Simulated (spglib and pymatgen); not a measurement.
# CuAsS in Pnma

```cif
data_As4Cu4S4
_chemical_formula_sum 'Cu4 As4 S4'
_space_group_name_H-M_alt 'Pnma'
_space_group_IT_number 62
_space_group_name_Hall '-P 2ac 2n'
_cell_length_a 11.32775
_cell_length_b 3.78164
_cell_length_c 5.39362
_cell_angle_alpha 90.000
_cell_angle_beta 90.000
_cell_angle_gamma 90.000
loop_
_atom_site_label
_atom_site_type_symbol
_atom_site_symmetry_multiplicity
_atom_site_Wyckoff_symbol
_atom_site_fract_x
_atom_site_fract_y
_atom_site_fract_z
_atom_site_occupancy
Cu1 Cu 4 c 0.32581 0.25000 0.43610 1
As1 As 4 c 0.48622 0.25000 0.15140 1
S1 S 4 c 0.16821 0.25000 0.17379 1
```

### Question
Decompose the zone-centre vibrations into irreducible representations and say which are IR or Raman active.

### Answer
Point group mmm, 12 atoms in the primitive cell, 36 modes. Γ = 6Ag + 3B1g + 6B2g + 3B3g + 3Au + 6B1u + 3B2u + 6B3u. Acoustic: B1u + B2u + B3u. IR active: 5B1u + 2B2u + 5B3u. Raman active: 6Ag + 3B1g + 6B2g + 3B3g. Silent: 3Au. (Labels as in phonopy's character tables, standard setting.)

Structure: Materials Project mp-5305, relaxed with DFT. Analysis: spglib and pymatgen, 0.01 Å.
